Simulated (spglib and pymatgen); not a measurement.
**Ba6In2NF: one structure**

```
Ba6In2NF
1.0
    0.00000     5.63605     5.63605
    5.63605     0.00000     5.63605
    5.63605     5.63605     0.00000
Ba In N F
6 2 1 1
Direct
  0.24170   0.75830   0.75830
  0.75830   0.24170   0.24170
  0.75830   0.24170   0.75830
  0.24170   0.75830   0.24170
  0.75830   0.75830   0.24170
  0.24170   0.24170   0.75830
  0.25000   0.25000   0.25000
  0.75000   0.75000   0.75000
  0.00000   0.00000   0.00000
  0.50000   0.50000   0.50000
```

Compute the reciprocal basis b1, b2, b3 (a_i·b_j = 2π δ_ij).

rows in 1/Å:
```
-0.5574   0.5574   0.5574
 0.5574  -0.5574   0.5574
 0.5574   0.5574  -0.5574
```

Zone volume 0.6928 Å⁻³.

How many irreducible k-points remain of a Γ-centred 4×4×4 mesh, with time reversal?

8 of 64.

The structure is the DFT-relaxed one (GGA, GGA+U or r2SCAN) of Materials Project entry mp-996942. By spglib and pymatgen, symprec 0.01 Å.
